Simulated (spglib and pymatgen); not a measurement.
This cell was written in a non-standard basis with a shifted origin.

```
Sn(SeO3)2
1.0
   -2.57728     3.71268    -1.60979
    1.80642    -2.25325    -8.08878
   -8.47454     0.40513     7.11445
O Se Sn
12 4 2
Cartesian
 -6.51536   0.08843  -1.14059
 -1.04934  -0.15076  -1.83064
 -7.98491   1.82334   2.60787
 -5.84707   0.75090   4.23621
 -2.57094   0.60028   0.47021
 -8.99079   1.58197  -1.25730
 -2.05522  -0.39214  -5.69581
 -6.23970   0.09370   1.48173
 -3.52476   1.34277  -1.94735
 -5.99948   2.93356   0.76463
 -3.80042   1.33751  -4.56967
 -9.27560   3.08418   4.53063
 -4.45470   2.07745  -3.16916
 -9.23552   2.95802   2.82198
 -5.58542  -0.64625   0.08122
 -0.80460  -1.52681  -5.90992
 -5.92327   1.84223   2.50042
 -1.68600   1.63966  -1.05680
```

Task: Find the space group, the conventional cell and the occupied Wyckoff positions.

Result: Monoclinic, point group 2/m, Pearson symbol mP18; the primitive cell holds 18 atoms. Sites, in one of the equivalent choices of origin:

Space group P2₁/c (No. 14); a = 4.798 Å, b = 8.589 Å, c = 6.988 Å, α = γ = 90.00°, β = 110.78°

| atom | site | symmetry | x | y | z |
|---|---|---|---|---|---|
| Sn | 2b | -1 | 0.5000 | 0.5000 | 0.5000 |
| Se | 4e | 1 | 0.1342 | 0.1504 | 0.3146 |
| O | 4e | 1 | 0.4136 | 0.0617 | 0.2591 |
| O | 4e | 1 | 0.2227 | 0.3426 | 0.3027 |
| O | 4e | 1 | 0.8478 | 0.1551 | 0.0810 |

Structure: Materials Project mp-555682, relaxed with DFT. (spglib and pymatgen; tolerance 0.01 Å.)
